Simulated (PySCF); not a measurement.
Gas-phase reaction: 3 GeF₄ + 2 O₃ = 3 GeO₂ + 6 F₂

Computed with PySCF (xtb for GFN2) and rigid-rotor harmonic-oscillator thermochemistry at 1 bar. † marks an energy on the PBE0/def2-TZVP geometry and frequencies; other levels use their own. CCSD(T) freezes the core. All species are closed-shell singlets. B3LYP is the form with VWN-RPA correlation. Ge: all electrons, no relativistic terms. GeO₂: computed as isolated molecules; such fragments, hydroxides, amides, oligomers or adducts are transient or little studied in the gas. CCSD(T) isn't extrapolated to the basis-set limit; its ΔH°(298 K) is 3034.8 kJ in def2-SVP and 3064.9 kJ in def2-TZVPP. The harmonic model lacks anharmonicity and excited electronic states, which grow with temperature; levels with a mode under 35 cm⁻¹ are left out. Strong static correlation: O₃. Warning, large T1 diagnostic: GeO₂, O₃ (CCSD(T)/def2-SVP†, CCSD(T)/def2-TZVPP†).

ΔH° and ΔS° at 298 K: B3LYP/def2-TZVP† 2962 kJ, 561 J/K; CCSD(T)/def2-SVP† 3035 kJ, 561 J/K; CCSD(T)/def2-TZVPP† 3065 kJ, 561 J/K; GFN2-xTB 1937 kJ, 520 J/K; r2SCAN/def2-TZVP† 3078 kJ, 561 J/K.

Question: With the heat capacities included, give log10 K (1 bar) at 500, 1000, 1200, 1800, 2500 K from B3LYP/def2-TZVP†, CCSD(T)/def2-SVP†, CCSD(T)/def2-TZVPP†, GFN2-xTB, r2SCAN/def2-TZVP†.

Answer: 
| T (K) | B3LYP/def2-TZVP† | CCSD(T)/def2-SVP† | CCSD(T)/def2-TZVPP† | GFN2-xTB | r2SCAN/def2-TZVP† |
|---|---|---|---|---|---|
| 500 | -280.1 | -287.8 | -290.9 | -175.2 | -292.3 |
| 1000 | -125.7 | -129.6 | -131.1 | -74.4 | -131.8 |
| 1200 | -100.1 | -103.3 | -104.6 | -57.7 | -105.2 |
| 1800 | -57.5 | -59.6 | -60.5 | -30.0 | -60.9 |
| 2500 | -33.8 | -35.3 | -35.9 | -14.6 | -36.2 |
